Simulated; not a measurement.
The structure below was handed to an optimiser as a first guess. Sn(nBu)Cl3, multiplicity 3.

```xyz
17

C     -2.5731     0.2143     0.0472
C     -1.1020     0.3570    -0.2616
C     -0.3177    -0.9265     0.0477
C      1.0880    -0.9712    -0.4673
Sn     2.4632     0.6817     0.3426
Cl     2.8839     2.3490    -1.1826
Cl     1.7399     1.7187     2.2980
Cl     4.5634    -0.2133     0.8931
H     -3.0453    -0.5093    -0.5487
H     -3.0504     1.1791    -0.1026
H     -2.6659    -0.0857     1.0890
H     -0.6593     1.1533     0.2491
H     -0.9857     0.5775    -1.3742
H     -0.2991    -1.1227     1.1523
H     -0.8261    -1.7642    -0.3893
H      1.6474    -1.8586    -0.2268
H      1.1387    -0.7793    -1.5658
```
Charge 0, spin multiplicity 3.

Question: What does the optimisation end at, by PBE0/def2-SVP with def2 ECPs, unrestricted?

Answer: After 60 energy evaluations the energy has fallen by 46.9 kcal/mol and it ends as a complex of C4H9 + Cl3Sn (closest contact Cl8···H16 3.1 Å). Against the intended bonding: No longer counted as bonds: C4–Sn5 (2.30 → 3.40 Å). The end point (C1): very flat minimum (lowest mode 10 cm⁻¹; its symmetry is not resolved).

Final geometry:
```xyz
17

C     -2.6628     0.1528     0.2274
C     -1.3211     0.1083    -0.4854
C     -0.4180    -1.0226    -0.0010
C      0.8843    -1.1167    -0.7036
Sn     3.0538     1.3851     0.0828
Cl     4.4918     3.2727     0.2136
Cl     1.4633     1.6281     1.8246
Cl     4.3747    -0.5182     0.5812
H     -3.2251    -0.7843     0.0849
H     -3.2905     0.9767    -0.1444
H     -2.5329     0.2984     1.3117
H     -0.7948     1.0675    -0.3413
H     -1.4784     0.0036    -1.5738
H     -0.2466    -0.9258     1.0865
H     -0.9605    -1.9876    -0.1140
H      1.6979    -1.7222    -0.2943
H      0.9647    -0.8161    -1.7549
```

At this level the state lies 59.8 kcal/mol above the end found at multiplicity 1. At the end point <S²> = 2.01. Spin–orbit coupling is left out, which matters for heavy atoms. Which piece holds the spin is not read from the run. Distances between the pieces and their soft modes are only loosely converged. Bonds are judged by distance (1.2 times the sum of covalent radii, 1.32 for bridging hydrogen, 1.5 where pieces are held stiffly; atoms across a flat four-ring of two O, N, S or halogen bridges, and doubly bridged s-block atoms, are not joined).
